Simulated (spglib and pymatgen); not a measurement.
## Rb2Ti(SiO3)3: a form to analyse

Space group P6₃/m (No. 176); a = b = 7.0022 Å, c = 10.1043 Å, α = β = 90.00°, γ = 120.00°

```tsv
atom	site	symmetry	x	y	z
Rb	4f	3..	0.3333	0.6667	0.0600
Ti	2b	-3..	0.0000	0.0000	0.0000
Si	6h	m..	0.3789	0.2384	0.2500
O	12i	1	0.2475	0.2077	0.1130
O	6h	m..	0.4988	0.0845	0.2500
```

Compute the powder pattern for neutron radiation (λ = 1.5401 Å).

Simulated powder pattern, neutron, λ = 1.5401 Å (kinematic, ideal powder, no thermal factors, coherent scattering alone; the 30 strongest lines at most, above 1 %, up to 2θ = 90°):

| 2θ (°) | I/Imax (%) | hkl |
|---|---|---|
| 17.03 | 29 | (1 0 -1 1) |
| 17.53 | 26 | (0002) |
| 26.92 | 27 | (1 1 -2 1) |
| 29.43 | 21 | (2 0 -2 0) |
| 30.32 | 64 | (1 0 -1 3) |
| 30.75 | 71 | (2 0 -2 1) |
| 31.04 | 25 | (1 1 -2 2) |
| 34.46 | 39 | (2 0 -2 2) |
| 36.99 | 30 | (1 1 -2 3) |
| 38.57 | 61 | (1 0 -1 4) |
| 39.26 | 51 | (2 1 -3 0)+(1 2 -3 0) |
| 40.30 | 95 | (1 2 -3 1)+(2 1 -3 1) |
| 43.30 | 29 | (2 1 -3 2)+(1 2 -3 2) |
| 47.96 | 31 | (2 1 -3 3)+(1 2 -3 3) |
| 54.42 | 34 | (0006) |
| 54.50 | 34 | (3 1 -4 0)+(1 3 -4 0) |
| 57.70 | 18 | (1 3 -4 2)+(3 1 -4 2) |
| 61.06 | 55 | (2 1 -3 5)+(1 2 -3 5) |
| 61.56 | 56 | (3 1 -4 3)+(1 3 -4 3) |
| 67.22 | 30 | (3 2 -5 0)+(2 3 -5 0) |
| 71.17 | 33 | (1 4 -5 0)+(4 1 -5 0) |
| 72.65 | 38 | (4 0 -4 4) |
| 73.58 | 100 | (3 2 -5 3)+(2 3 -5 3) |
| 73.96 | 31 | (1 4 -5 2)+(4 1 -5 2) |
| 78.17 | 55 | (2 1 -3 7)+(1 2 -3 7) |
| 80.64 | 20 | (1 3 -4 6)+(3 1 -4 6) |
| 80.80 | 34 | (1 1 -2 8) |
| 82.13 | 90 | (1 4 -5 4)+(4 1 -5 4) |
| 84.43 | 19 | (4 2 -6 0)+(2 4 -6 0) |
| 85.10 | 24 | (4 2 -6 1)+(2 4 -6 1) |

Coordinates from mp-17037 of the Materials Project (computed, not measured). By spglib and pymatgen, symprec 0.01 Å.
